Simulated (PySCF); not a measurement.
Gas-phase reaction: 3 C2H2 (acetylene) + 6 CH3 ⇌ 4 C3H6 (cyclic)

Energies from PySCF (xtb for GFN2), thermal terms from the rigid-rotor harmonic-oscillator model, ideal gas at 1 bar. The comparison is the NASA 1993 polynomial table, which mixes measured and estimated data. † marks an energy on the PBE0/def2-TZVP geometry and frequencies; other levels use their own. 6-31G* has spherical d functions here. Open shells (unrestricted): CH3 (multiplicity 2); the rest are closed-shell singlets. GFN2 has no spin-polarisation term. The harmonic model lacks anharmonicity and excited electronic states, which grow with temperature; levels with a mode under 35 cm⁻¹ are left out.

```json
[
 {"level": "table", "ΔH°(298 K), kJ": "-1352.8", "minus table": "-", "ΔG°(600 K), kJ": "-850.2"},
 {"level": "GFN2-xTB", "ΔH°(298 K), kJ": "-1960.0", "minus table": "-607.2", "ΔG°(600 K), kJ": "-1448.6"},
 {"level": "HF/6-31G*", "ΔH°(298 K), kJ": "-980.0", "minus table": "372.8", "ΔG°(600 K), kJ": "-461.6"},
 {"level": "M06-2X/def2-TZVP†", "ΔH°(298 K), kJ": "-1429.4", "minus table": "-76.6", "ΔG°(600 K), kJ": "-923.7"},
 {"level": "ωB97M-V/def2-TZVP†", "ΔH°(298 K), kJ": "-1406.3", "minus table": "-53.5", "ΔG°(600 K), kJ": "-900.6"},
 {"level": "ωB97X-V/def2-TZVP†", "ΔH°(298 K), kJ": "-1465.1", "minus table": "-112.3", "ΔG°(600 K), kJ": "-959.4"}
]
```
